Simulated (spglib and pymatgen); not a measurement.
The cell below is in an arbitrary setting: basis, origin, orientation and order of atoms are not standard.

```cif
data_Cd2Cs2Se6Tb2
_chemical_formula_sum 'Cd2 Cs2 Se6 Tb2'
_space_group_name_H-M_alt 'P 1'
_space_group_IT_number 1
_cell_length_a 19.86976
_cell_length_b 14.07415
_cell_length_c 8.47331
_cell_angle_alpha 52.983
_cell_angle_beta 37.112
_cell_angle_gamma 88.365
loop_
_space_group_symop_operation_xyz
  'x, y, z'
loop_
_atom_site_label
_atom_site_type_symbol
_atom_site_fract_x
_atom_site_fract_y
_atom_site_fract_z
_atom_site_occupancy
Cd1 Cd 0.67592 0.98247 0.25078 1
Cd2 Cd 0.75382 0.56037 0.67288 1
Cs1 Cs 0.47045 0.27700 0.95625 1
Cs2 Cs 0.95929 0.26584 0.96741 1
Se1 Se 0.59792 0.10851 0.12474 1
Se2 Se 0.27551 0.58206 0.65119 1
Se3 Se 0.83182 0.84241 0.39084 1
Se4 Se 0.15423 0.96078 0.27247 1
Se5 Se 0.83182 0.43433 0.79892 1
Se6 Se 0.59792 0.70043 0.53282 1
Tb1 Tb 0.21487 0.77142 0.46183 1
Tb2 Tb 0.21487 0.27142 0.96183 1
```

### Question
Reduce this cell to its standard setting and name the space group.

### Answer
Orthorhombic, point group mmm, Pearson symbol oS24; the primitive cell holds 12 atoms. Sites, in one of the equivalent choices of origin:

Space group Cmcm (No. 63); a = 4.320 Å, b = 16.387 Å, c = 11.238 Å, α = β = γ = 90.00°

| atom | site | symmetry | x | y | z |
|---|---|---|---|---|---|
| Cs | 4c | m2m | 0.0000 | 0.7444 | 0.2500 |
| Tb | 4a | 2/m.. | 0.0000 | 0.0000 | 0.0000 |
| Cd | 4c | m2m | 0.0000 | 0.4610 | 0.2500 |
| Se | 4c | m2m | 0.0000 | 0.0606 | 0.2500 |
| Se | 8f | m.. | 0.0000 | 0.3831 | 0.0460 |

Structure: Materials Project mp-11121, relaxed with DFT. (spglib and pymatgen; tolerance 0.01 Å.)
